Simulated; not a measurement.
# Minibands of CdS/MgS superlattices, part 3 of 4

Aim: gap, minibands and decay constants of CdS/MgS superlattices of several periods. The crystals are CdS zinc blende(001) and MgS zinc blende(001), on a common net of side 4.2 Å (+0.0 % and +4.2 % against typed lattice constants near PBE's). Layer spacings come from each crystal relaxed along the normal on that net, and the joins take bond lengths estimated from both crystals. The stacks are then relaxed. The first steps treat the bulk crystals alone.

PBE DFT, plane waves, PAW files (the session's first sound run).

So far, gap on the k-mesh (eV): step 3 (band edges, strain -0.0001, crystal CdS zinc blende(001)) 1.03.

**7. Band edges of the superlattice, atomic layers of each crystal 2×8, k-mesh 6×6×2**

The band edges of this cell are searched, off the mesh as well. The next step's energy window follows from its gap.

input.yaml reads:

```yaml
crystal:
  lattice:
    - [4.2, 0.0, 0.0]
    - [0.0, 4.2, 0.0]
    - [2.1, 2.1, 13.6122288989]
  atoms:
    - { symbol: S, position: [0.5016250627, 0.0016251698, -0.0032504318] }
    - { symbol: Cd, position: [0.4470818789, 0.4470816348, 0.1058366496] }
    - { symbol: S, position: [-0.1075617328, 0.3924381905, 0.2151238814] }
    - { symbol: Mg, position: [-0.1561937625, -0.1561936752, 0.3123875983] }
    - { symbol: S, position: [0.2949184918, -0.2050815686, 0.4101630898] }
    - { symbol: Mg, position: [0.2460180254, 0.2460180031, 0.5079639404] }
    - { symbol: S, position: [-0.3028896099, 0.1971102628, 0.6057792726] }
    - { symbol: Mg, position: [-0.3517842427, -0.3517842116, 0.7035682969] }
    - { symbol: S, position: [0.0992676753, -0.4007322175, 0.8014644594] }
    - { symbol: Mg, position: [0.0503467089, 0.050346907, 0.8993062534] }
kpoints:
  mp_grid: { grid: [6, 6, 2] }
  band_path: { path: [VBM, CBM], npoints: 24 }
scf:
  occupations: { method: fixed }
  max_iter: 120
hamiltonian:
  xc: pbe
output:
  eigenvalues: true
  write_potential: true
  write_density: true
  volumetric_format: npy
  elf: true
```

Started as:

```
$ dft run input.yaml --threads 4 --pin off --max-ram 10240MiB --backend cpu --events-out ev --progress --plain --runs-dir out
```

Numbers of over 12 decimals in the logs are rounded to 6 here.

What it wrote:

```text
Warning: the atoms were moved onto the symmetric positions of the space group found under crystal.symmetry.tolerance 1.0e-5 (fractional; no operation is sought that the atoms, as they stand in a round, miss by more than twice it, and no atom is moved by as much as it), and the run uses the moved positions. Before a round's move an operation carried an atom to 2.06e-6 Å from where it should land, the largest such dist [...]
[...]
Crystal: 10 atoms, lattice volume = 240.120 Å³
Basis set: ecut = 420 eV, 4649 PW (Γ)
Bands: 55, of which v1, the nominal top of the filled ones, is band 45 counted from 1 (44 counted from 0)
Symmetry: 1 space group operations
k-points: 40 of 72 (time reversal used)
[...]
SCF iter   1: F=—  HF=-20472.625518 eV  |F-HF|=—  |Δ(HF+E_count)|=         —  Δρ=6.31e-4  dr2=1.02e-2  ethr=1.77e-3  ⟨swp⟩=5.1  Hψ=6954  notcnv=0  defer=274
[...]
SCF iter   7: F=-20472.625174 eV  HF=-20472.625174 eV  |F-HF|=7.70e-9  |Δ(HF+E_count)|=   5.61e-8  Δρ=3.52e-6  dr2=2.92e-8  ethr=1.11e-10  ⟨swp⟩=13.9  Hψ=9943  notcnv=0
SCF 1 converged in 7 iterations: F = -20472.625174 eV  dr2 = 2.92e-8
[...]
SCF converged after 7 iterations
Free energy (F): -20472.625174 eV
[...]
Internal energy: -20472.625174 eV  (E = F + TS)
E sigma→0 (E₀):  -20472.625174 eV
Fermi energy:    3.696928 eV
[...]
--- Band table (eV; the first three rows and the last of 40) ---
  k-point 0: bands = [... 41 lower, 3.0739, 3.6404, 3.6432, 3.6969, 6.2451, 7.6306, 7.7952, 8.0686, ... 6 higher]
  k-point 1: bands = [... 41 lower, 3.2305, 3.3019, 3.5997, 3.6030, 6.6800, 7.2532, 7.4620, 8.4283, ... 6 higher]
  k-point 2: bands = [... 41 lower, 3.1674, 3.3795, 3.5303, 3.5975, 6.9413, 7.9798, 8.1186, 8.2729, ... 6 higher]
  k-point 39: bands = [... 41 lower, 2.4328, 2.4523, 2.5860, 2.6206, 7.5100, 7.9992, 8.0924, 8.5250, ... 6 higher]
```

Elapsed: 2 min, on 4 threads of Arm Neoverse V1, shared host; peak memory 1.2 GiB.

This step gave:

- free energy: -20472.6252 eV
- gap on the k-mesh: 2.548 eV
- gap on path: 2.548 eV, by band count; negative where bands overlap

Levels at VBM (eV): -6.97, -6.97, -6.80, -6.77, -6.66, -2.80, -2.45, -1.58, -1.46, -1.46, -1.37, -1.37, -1.24, -0.81, -0.81, -0.62, -0.62, -0.06, -0.05, 0.00, 2.55, 3.93, 4.10, 4.37, 4.67, 4.98, 5.03, 6.12, 6.15, 7.42.

ELF in the ca plane at fractional y = 0.002, with atoms of S within 0.2 Å of it. It is the smooth field of the valence electrons, not physical close to the nuclei.

Values, 6 rows by 16 columns, each cell a mean:
```
0.28 0.03 0.06 0.31 0.12 0.10 0.17 0.09 0.32 0.76 0.66 0.15 0.12 0.09 0.21 0.27
0.76 0.27 0.04 0.22 0.09 0.07 0.13 0.04 0.43 0.82 0.87 0.46 0.05 0.06 0.47 0.85
0.55 0.57 0.06 0.05 0.09 0.42 0.65 0.29 0.30 0.79 0.84 0.45 0.04 0.07 0.65 0.63
0.65 0.61 0.08 0.02 0.14 0.68 0.84 0.68 0.12 0.46 0.46 0.13 0.07 0.07 0.53 0.79
0.73 0.34 0.04 0.05 0.11 0.64 0.84 0.73 0.06 0.06 0.05 0.05 0.22 0.10 0.19 0.58
0.20 0.05 0.04 0.22 0.08 0.30 0.70 0.51 0.12 0.32 0.16 0.06 0.26 0.16 0.37 0.17
```
Columns run along c (13.9 Å), rows up along a (4.2 Å). Atoms in or near the plane, at fractional coordinates: S at (0.00, 0.50).

Valence density in the ca plane at fractional y = 0.002, with atoms of S within 0.2 Å of it. It is the smooth field of the valence electrons, not physical close to the nuclei.

Ten steps, logarithmic in the rise over the least value, from '0' (0 e/Å³) to '9' (18 e/Å³), each cell a mean:
```
000000000112210000000111110000000146510
100000000113310000000122221000000001111
211000000011210000000123332100000001223
432100000000000000000123332100000001234
343100000000011110000122322100000001343
243200000000012221100011211000000001343
443100000000012332110000100000000001234
332100000000012333210000000000000001123
211000000000012332210000000000000134211
000000000000011221110000000000000379621
000000000000001111000000000000000289830
```
Columns run along c (13.9 Å), rows up along a (4.2 Å). Atoms in or near the plane, at fractional coordinates: S at (0.00, 0.50).

Electrostatic potential energy in the ca plane at fractional y = 0.002, with atoms of S within 0.2 Å of it. With pseudopotentials it is smooth inside the atoms' cores, unlike the true potential.

Values in eV, 6 rows by 16 columns, each cell a mean:
```
  8   9   9   6  -7  -6   6   9   8   5   6   9   8   2 -14  -2
  1   9   9   7  -1  -3   6   9   8  -2  -1   7   8   7   5  -3
-23   6   9   8   7   6   7   8   8   3   2   7   8   8   6 -23
-22   5   8   9   9   6   0   4   4   7   8   9   8   7   5 -15
  4   9   9   8   8   6  -1   3   1   5   9   9   8   1 -11   1
  8   9   9   7   3   4   6   7   5   7   9   9   8  -6 -30  -8
```
Columns run along c (13.9 Å; values clipped at the 3rd and 97th percentile), rows up along a (4.2 Å). Atoms in or near the plane, at fractional coordinates: S at (0.00, 0.50).

The searched edges give 2.55 eV, as on the mesh.

**8. Minibands and complex bands along the stacking, atomic layers of each crystal 2×8, k-mesh 6×6×2**

This step: PBE DFT, plane waves, PAW files; complex bands by layer matching along the plane's normal.

The whole cell is now the period, so open channels are minibands and Im kz is the decay through the stack.

Edit input.yaml of step 7 so:

```diff
@@ -18,3 +18,2 @@
   mp_grid: { grid: [6, 6, 2] }
-  band_path: { path: [VBM, CBM], npoints: 24 }
 scf:
@@ -26,5 +25,6 @@
   eigenvalues: true
-  write_potential: true
-  write_density: true
-  volumetric_format: npy
-  elf: true
+  transmission:
+    leads: [[0, 0]]
+    kpoints: [[0.0, 0.0], [0.5, 0.0]]
+    e_range: [-1.5, 4.05]
+    de: 0.08
```

What it wrote:

```text
[...]
Crystal: 10 atoms, lattice volume = 240.120 Å³
Basis set: ecut = 420 eV, 4649 PW (Γ)
Bands: 55, of which v1, the nominal top of the filled ones, is band 45 counted from 1 (44 counted from 0)
Symmetry: 1 space group operations
k-points: 40 of 72 (time reversal used)
[...]
SCF iter   1: F=—  HF=-20472.625518 eV  |F-HF|=—  |Δ(HF+E_count)|=         —  Δρ=6.31e-4  dr2=1.02e-2  ethr=1.77e-3  ⟨swp⟩=5.1  Hψ=6954  notcnv=0  defer=274
[...]
SCF iter   7: F=-20472.625174 eV  HF=-20472.625174 eV  |F-HF|=7.70e-9  |Δ(HF+E_count)|=   5.61e-8  Δρ=3.52e-6  dr2=2.92e-8  ethr=1.11e-10  ⟨swp⟩=13.9  Hψ=9943  notcnv=0
SCF 1 converged in 7 iterations: F = -20472.625174 eV  dr2 = 2.92e-8
[...]
transmission: 20 of 40 steps passed
transmission: 40 of 40 steps passed
SCF converged after 7 iterations
Free energy (F): -20472.625174 eV
[...]
Internal energy: -20472.625174 eV  (E = F + TS)
E sigma→0 (E₀):  -20472.625174 eV
Fermi energy:    3.696928 eV
[...]
--- Band table (eV; the first three rows and the last of 40) ---
  k-point 0: bands = [... 41 lower, 3.0739, 3.6404, 3.6432, 3.6969, 6.2451, 7.6306, 7.7952, 8.0686, ... 6 higher]
  k-point 1: bands = [... 41 lower, 3.2305, 3.3019, 3.5997, 3.6030, 6.6800, 7.2532, 7.4620, 8.4283, ... 6 higher]
  k-point 2: bands = [... 41 lower, 3.1674, 3.3795, 3.5303, 3.5975, 6.9413, 7.9798, 8.1186, 8.2729, ... 6 higher]
  k-point 39: bands = [... 41 lower, 2.4328, 2.4523, 2.5860, 2.6206, 7.5100, 7.9992, 8.0924, 8.5250, ... 6 higher]
--- Transmission ---
  basis      : 149 plane waves across, 20 finite elements along
  points     : 2, as listed
  energies   : 70 from -1.500000 to 4.020000 eV about the Fermi level, 0.080000 eV apart; the leads are filled to 1.274078 eV, and channels, transmission and decay are at 1.300000 eV
  crystal 0  : S5Mg4Cd1, at the sites [0, 0], period 13.6122 Å: whole cells are its period
    offset         : up to 0.0000 Å between an atom of the period and one for which it stands
    channels       : 0.000000e0 a spin
    conductance    : none, the energies end too early or step too widely for 300 K: set another output.transmission.e_range or a lower de, or, where they end at an eighth of basis.ecutwfc, a higher one
    slowest decay  : 0.2086 /Å at (0.0000, 0.0000)
```

It took 27 s on 4 threads; peak memory 0.91 GiB.

This step gave:

```
decay constant at the filling level, zone centre          : 0.2086 Å⁻¹
decay constant at the filling level, slowest listed point : 0.2086 Å⁻¹
```

Lower lead, k parallel (0, 0); values up to 1.324 1/Å, a degenerate pair printed once or twice; energies at which all values exceed this have no row. The Im kz of the slowest decaying states by energy, zero at the highest filled level on the SCF mesh:

| energy (eV) | decay 1 (Å⁻¹) | decay 2 (Å⁻¹) | decay 3 (Å⁻¹) | decay 4 (Å⁻¹) |
| --- | --- | --- | --- | --- |
| -1.5000 | 0.0451 | 0.752 | 1.32 | - |
| -1.2600 | 0.0250 | 0.738 | 1.30 | - |
| -1.0200 | 0.725 | 1.29 | - | - |
| -0.7800 | 0.0445 | 0.0448 | 0.710 | 1.26 |
| -0.4600 | 0.0335 | 0.0339 | 0.0341 | 0.690 |
| -0.2200 | 0.144 | 0.145 | 0.674 | 1.20 |
| 0.0200 | 0.0400 | 0.189 | 0.191 | 0.658 |
| 0.2600 | 0.134 | 0.336 | 0.336 | 0.640 |
| 0.5000 | 0.173 | 0.414 | 0.415 | 0.622 |
| 0.7400 | 0.194 | 0.469 | 0.470 | 0.603 |
| 0.9800 | 0.206 | 0.512 | 0.512 | 0.582 |
| 1.2200 | 0.209 | 0.545 | 0.545 | 0.561 |
| 1.4600 | 0.205 | 0.537 | 0.572 | 0.572 |
| 1.7800 | 0.189 | 0.504 | 0.600 | 0.600 |
| 2.0200 | 0.167 | 0.476 | 0.617 | 0.617 |
| 2.2600 | 0.130 | 0.445 | 0.630 | 0.630 |
| 2.5000 | 0.0565 | 0.411 | 0.640 | 0.640 |
| 2.7400 | 0.372 | 0.648 | 0.648 | 0.780 |
| 2.9800 | 0.327 | 0.653 | 0.654 | 0.735 |
| 3.2200 | 0.0612 | 0.273 | 0.657 | 0.657 |
| 3.4600 | 0.0470 | 0.200 | 0.635 | 0.658 |
| 3.7800 | 0.558 | 0.656 | 0.656 | 1.17 |
| 4.0200 | 0.0336 | 0.492 | 0.652 | 0.652 |

Lower lead, k parallel (0.5, 0); values up to 1.324 1/Å, a degenerate pair printed once or twice; energies at which all values exceed this have no row. Im kz of the slowest decaying states against energy, zero at the highest filled level on the SCF mesh:

| energy (eV) | decay 1 (Å⁻¹) | decay 2 (Å⁻¹) | decay 3 (Å⁻¹) | decay 4 (Å⁻¹) |
| --- | --- | --- | --- | --- |
| -1.5000 | 0.0927 | 0.932 | 1.21 | 1.21 |
| -1.2600 | 0.0163 | 0.834 | 1.20 | - |
| -1.0200 | 0.688 | 1.19 | - | - |
| -0.7800 | 0.382 | 1.19 | - | - |
| -0.4600 | 0.0167 | 0.641 | 1.21 | - |
| -0.2200 | 0.119 | 0.687 | 1.13 | - |
| 0.0200 | 0.220 | 0.759 | 1.08 | - |
| 0.2600 | 0.277 | 0.794 | 1.04 | - |
| 0.5000 | 0.317 | 0.814 | 1.01 | - |
| 0.7400 | 0.347 | 0.825 | 0.974 | - |
| 0.9800 | 0.369 | 0.831 | 0.942 | - |
| 1.2200 | 0.385 | 0.832 | 0.912 | - |
| 1.4600 | 0.395 | 0.830 | 0.882 | - |
| 1.7800 | 0.402 | 0.823 | 0.843 | - |
| 2.0200 | 0.402 | 0.815 | 0.815 | - |
| 2.2600 | 0.398 | 0.398 | 0.786 | 0.806 |
| 2.5000 | 0.389 | 0.758 | 0.794 | - |
| 2.7400 | 0.375 | 0.730 | 0.781 | - |
| 2.9800 | 0.356 | 0.702 | 0.766 | - |
| 3.2200 | 0.331 | 0.673 | 0.750 | - |
| 3.4600 | 0.296 | 0.644 | 0.732 | - |
| 3.7800 | 0.211 | 0.211 | 0.604 | 0.706 |
| 4.0200 | 0.188 | 0.572 | 0.684 | - |

At the listed wavevectors the last open channel is at -0.06 eV and the next at +2.58 eV on the grid. At +1.30 eV, the grid energy nearest the filling level (the middle of the gap on the SCF mesh), the slowest state at the listed wavevectors decays with κ = 0.209 Å⁻¹, its amplitude falling by e over 4.8 Å.

**9. Relaxing the interfaces, stack CdS 2 / MgS 4, atomic layers of each crystal 2×4**

This step: PBE DFT, plane waves, PAW files.

System of this step: CdS (2) / MgS (4). The cell holds 6 atoms: 3 S, 1 Cd and 2 Mg. Its edges and angles: a = 4.200 Å, b = 4.200 Å, c = 8.800 Å, α = 76.2°, β = 76.2°, γ = 90.0°. Regions: 0: CdS, 2 atoms (1 S and 1 Cd); 1: MgS, 4 atoms (2 S and 2 Mg). The structure's axis is c.

The stack is relaxed at a fixed cell, since the spacings at the joins were only estimated. The total length stays as laid.

input.yaml reads:

```yaml
crystal:
  lattice:
    - [4.2, 0.0, 0.0]
    - [0.0, 4.2, 0.0]
    - [2.1, 2.1, 8.2841354867]
  atoms:
    - { symbol: S, position: [0.5, 0.0, 0.0] }
    - { symbol: Cd, position: [0.410859192, 0.410859192, 0.1782816159] }
    - { symbol: S, position: [-0.1756040623, 0.3243959377, 0.3512081246] }
    - { symbol: Mg, position: [-0.2560001009, -0.2560001009, 0.5120002018] }
    - { symbol: S, position: [0.1636038605, -0.3363961395, 0.6727922791] }
    - { symbol: Mg, position: [0.0832078218, 0.0832078218, 0.8335843563] }
kpoints:
  mp_grid: { grid: [6, 6, 4] }
scf:
  occupations: { method: fixed }
  max_iter: 120
hamiltonian:
  xc: pbe
output:
  eigenvalues: false
  forces: true
relax:
  f_tol: 0.02
  max_steps: 40
```

What it wrote:

```text
[...]
Crystal: 6 atoms, lattice volume = 146.132 Å³
Basis set: ecut = 420 eV, 2855 PW (Γ), exchange–correlation on 60×60×120 points (8 copies of the dense FFT grid, shifted against one another)
Bands: 35, of which v1, the nominal top of the filled ones, is band 29 counted from 1 (28 counted from 0)
Symmetry: 1 space group operations
k-points: 76 of 144 (time reversal used)
[...]
SCF iter   1: F=—  HF=-14815.216967 eV  |F-HF|=—  |Δ(HF+E_count)|=         —  Δρ=5.21e-4  dr2=8.24e-4  ethr=1.77e-3  ⟨swp⟩=5.0  Hψ=8914  notcnv=0  defer=267
[...]
SCF iter   6: F=-14815.218506 eV  HF=-14815.218506 eV  |F-HF|=2.86e-8  |Δ(HF+E_count)|=   3.10e-7  Δρ=6.16e-6  dr2=6.37e-8  ethr=8.70e-10  ⟨swp⟩=2.0  Hψ=7470  notcnv=0
SCF 1 converged in 6 iterations: F = -14815.218506 eV  dr2 = 6.37e-8
[...]
relax step   1: F+E_penalty+E_count = -14815.21850639 eV  Δ(F+E_penalty+E_count) = +0.000e0 eV  max|allowed force component| = 2.449e-1 eV/Å  Δτ_max = 0.0000 Å  (6 SCF iters, dr2 threshold 1.00e-5 eV, accepted)
[...]
SCF iter   5: F=-14815.229887 eV  HF=-14815.229887 eV  |F-HF|=4.78e-7  |Δ(HF+E_count)|=   1.22e-6  Δρ=2.31e-5  dr2=9.46e-7  ethr=6.46e-9  ⟨swp⟩=4.0  Hψ=8524  notcnv=0
SCF 2 converged in 5 iterations: F = -14815.229887 eV  dr2 = 9.46e-7
relax step   2: F+E_penalty+E_count = -14815.22988732 eV  Δ(F+E_penalty+E_count) = -1.138e-2 eV  max|allowed force component| = 1.778e-2 eV/Å  Δτ_max = 0.0382 Å  (5 SCF iters, dr2 threshold 3.75e-6 eV, accepted)
[...]
SCF iter   3: F=-14815.229888 eV  HF=-14815.229888 eV  |F-HF|=5.35e-8  |Δ(HF+E_count)|=   3.88e-7  Δρ=5.78e-6  dr2=8.19e-8  ethr=1.72e-10  ⟨swp⟩=3.0  Hψ=9545  notcnv=0
SCF 3 converged in 3 iterations: F = -14815.229888 eV  dr2 = 8.19e-8
relax step   3: F+E_penalty+E_count = -14815.22988761 eV  Δ(F+E_penalty+E_count) = -2.892e-7 eV  max|allowed force component| = 1.796e-2 eV/Å  Δτ_max = 0.0000 Å  (3 SCF iters, accepted)
SCF converged after 3 iterations
Free energy (F): -14815.229888 eV
[...]
Internal energy: -14815.229888 eV  (E = F + TS)
E sigma→0 (E₀):  -14815.229888 eV
Fermi energy:    4.123250 eV
[...]
--- Forces (eV/Å), atoms counted from 1 ---
  atom   1  S     -0.00000046    -0.00000049     0.00087589
  atom   2  Cd    -0.00000078     0.00000003     0.00887578
  atom   3  S      0.00000069     0.00000251    -0.01599511
  atom   4  Mg    -0.00000277    -0.00000287    -0.01378741
  atom   5  S      0.00000279     0.00000094     0.00192372
  atom   6  Mg     0.00000099    -0.00000185     0.01792516
  max |Σ_I F_I| component: 1.82e-4 eV/Å
--- Relaxed structure (3 steps of the walk, 3 accepted, 0 SCFs on fresh bases) ---
  F+E_penalty+E_count = -14815.22988761 eV   max|allowed force component| = 1.796e-2 eV/Å
  atoms:
    - { symbol: S, position: [0.502304, 0.00230424, -0.00460845] }
    - { symbol: Cd, position: [0.412722, 0.412722, 0.174556] }
    - { symbol: S, position: [-0.177052, 0.322948, 0.354105] }
    - { symbol: Mg, position: [-0.256936, -0.256936, 0.513872] }
    - { symbol: S, position: [0.162690, -0.337310, 0.674620] }
    - { symbol: Mg, position: [0.082339, 0.082339, 0.835323] }
[...]
```

Elapsed: 16 s, on 4 threads; peak memory 0.59 GiB; 61 s of CPU time.

Step by step:

| step | energy less that of the first step (eV) | largest force component (eV/Å) |
| --- | --- | --- |
| 1 | 0.0000 | 0.2449 |
| 2 | -0.0114 | 0.0178 |
| 3 | -0.0114 | 0.0180 |

The atoms that moved most (Å):

| atom | dx | dy | dz | length |
| --- | --- | --- | --- | --- |
| S1 | 0.000 | 0.000 | -0.038 | 0.038 |
| Cd2 | 0.000 | 0.000 | -0.031 | 0.031 |
| S3 | 0.000 | 0.000 | 0.024 | 0.024 |
| Mg4 | 0.000 | 0.000 | 0.016 | 0.016 |
| S5 | 0.000 | 0.000 | 0.015 | 0.015 |
| Mg6 | 0.000 | 0.000 | 0.014 | 0.014 |

Final coordinates:

```xyz
6
Lattice="4.2000 0.0000 0.0000 0.0000 4.2000 0.0000 2.1000 2.1000 8.2841" Properties=species:S:1:pos:R:3 pbc="T T T"
S     2.1000    0.0000   -0.0382
Cd    2.1000    2.1000    1.4460
S     0.0000    2.1000    2.9335
Mg    0.0000    0.0000    4.2570
S     2.1000    0.0000    5.5886
Mg    2.1000    2.1000    6.9199
```

Numbers from this step:

- free energy: -14815.2299 eV
- Fermi energy: 4.123 eV

The largest force component on a free atom ends at 0.018 eV/Å.

**10. Band edges of the superlattice, atomic layers of each crystal 2×4, k-mesh 6×6×4**

Another period, with its own band edges.

input.yaml reads:

```yaml
crystal:
  lattice:
    - [4.2, 0.0, 0.0]
    - [0.0, 4.2, 0.0]
    - [2.1, 2.1, 8.2841354867]
  atoms:
    - { symbol: S, position: [0.502304184, 0.0023042363, -0.0046084506] }
    - { symbol: Cd, position: [0.4127220497, 0.4127220356, 0.1745559583] }
    - { symbol: S, position: [-0.1770523436, 0.3229475812, 0.3541047436] }
    - { symbol: Mg, position: [-0.2569359567, -0.2569360131, 0.5138719344] }
    - { symbol: S, position: [0.1626902543, -0.3373097465, 0.6746195417] }
    - { symbol: Mg, position: [0.0823385235, 0.0823386177, 0.8353228501] }
kpoints:
  mp_grid: { grid: [6, 6, 4] }
  band_path: { path: [VBM, CBM], npoints: 24 }
scf:
  occupations: { method: fixed }
  max_iter: 120
hamiltonian:
  xc: pbe
output:
  eigenvalues: true
  write_potential: true
  write_density: true
  volumetric_format: npy
```

What it wrote:

```text
[...]
Crystal: 6 atoms, lattice volume = 146.132 Å³
Basis set: ecut = 420 eV, 2855 PW (Γ)
Bands: 35, of which v1, the nominal top of the filled ones, is band 29 counted from 1 (28 counted from 0)
Symmetry: 1 space group operations
k-points: 76 of 144 (time reversal used)
[...]
SCF iter   1: F=—  HF=-14815.228592 eV  |F-HF|=—  |Δ(HF+E_count)|=         —  Δρ=5.06e-4  dr2=6.76e-4  ethr=1.77e-3  ⟨swp⟩=5.0  Hψ=8925  notcnv=0  defer=262
[...]
SCF iter   6: F=-14815.229947 eV  HF=-14815.229947 eV  |F-HF|=3.73e-8  |Δ(HF+E_count)|=   2.74e-7  Δρ=5.72e-6  dr2=6.10e-8  ethr=1.72e-10  ⟨swp⟩=9.5  Hψ=10595  notcnv=0
SCF 1 converged in 6 iterations: F = -14815.229947 eV  dr2 = 6.10e-8
[...]
SCF converged after 6 iterations
Free energy (F): -14815.229947 eV
[...]
Internal energy: -14815.229947 eV  (E = F + TS)
E sigma→0 (E₀):  -14815.229947 eV
Fermi energy:    4.123246 eV
[...]
--- Band table (eV; the first three rows and the last of 76) ---
  k-point 0: bands = [... 25 lower, 2.9860, 4.0727, 4.0753, 4.1232, 6.4293, 8.5316, 8.6019, 9.1906, ... 2 higher]
  k-point 1: bands = [... 25 lower, 3.1930, 3.7347, 3.9842, 3.9871, 6.9223, 8.0715, 8.7665, 9.0194, ... 2 higher]
  k-point 2: bands = [... 25 lower, 3.3785, 3.3789, 3.8591, 3.8627, 7.6087, 7.8214, 8.3914, 8.9397, ... 2 higher]
  k-point 75: bands = [... 25 lower, 2.5778, 2.6482, 2.9378, 2.9610, 7.9236, 8.8938, 9.1535, 9.2484, ... 2 higher]
```

The job ended after 46 s (4 threads; peak memory 0.58 GiB).

This step gave:

* gap on the k-mesh: 2.306 eV
* gap on path: 2.306 eV, by band count; negative where bands overlap

Levels at VBM (eV): -7.03, -7.02, -6.85, -6.83, -6.72, -2.74, -2.10, -1.35, -1.35, -1.14, -1.14, -0.05, -0.05, 0.00, 2.31, 4.41, 4.48, 5.07, 5.21, 7.30.

The searched edges give 2.31 eV, as on the mesh.

For the gap on the k-mesh, step 7 gave 2.55 eV; this run, with 6 atoms and atomic layers of each crystal 2×4, gives 2.31 eV.

[end of part 3 of 4]

[Logs are printed without paths, hosts, clocks, repeated set-up lines and the standing remarks that a program may print on its own settings, such as how far it seeks lower states.]

[Hosts, paths, dates, database ids (printed as entryN), source tags and the programs' standing remarks are cut or masked in the printed files.]
